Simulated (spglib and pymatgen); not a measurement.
```cif
data_Cl6Zr6
_chemical_formula_sum 'Zr6 Cl6'
_space_group_name_H-M_alt 'R-3m :H'
_space_group_IT_number 166
_space_group_name_Hall '-R 3 2"'
_cell_length_a 3.44496
_cell_length_b 3.44496
_cell_length_c 27.17241
_cell_angle_alpha 90.000
_cell_angle_beta 90.000
_cell_angle_gamma 120.000
loop_
_atom_site_label
_atom_site_type_symbol
_atom_site_symmetry_multiplicity
_atom_site_Wyckoff_symbol
_atom_site_fract_x
_atom_site_fract_y
_atom_site_fract_z
_atom_site_occupancy
Zr1 Zr 6 c 0.00000 0.00000 0.12302 1
Cl1 Cl 6 c 0.00000 0.00000 0.39249 1
```

**Question.** How many optical modes are there at Γ, of which symmetry, and which show in IR and Raman spectra?

**Answer.** Point group -3m, 4 atoms in the primitive cell, 12 modes. Γ = 2A1g + 2Eg + 2A2u + 2Eu. Acoustic: A2u + Eu. IR active: A2u + Eu. Raman active: 2A1g + 2Eg. Silent: none. (Labels as in phonopy's character tables, standard setting.)

The structure is the DFT-relaxed one (GGA, GGA+U or r2SCAN) of Materials Project entry mp-27440. By spglib and pymatgen, symprec 0.01 Å.
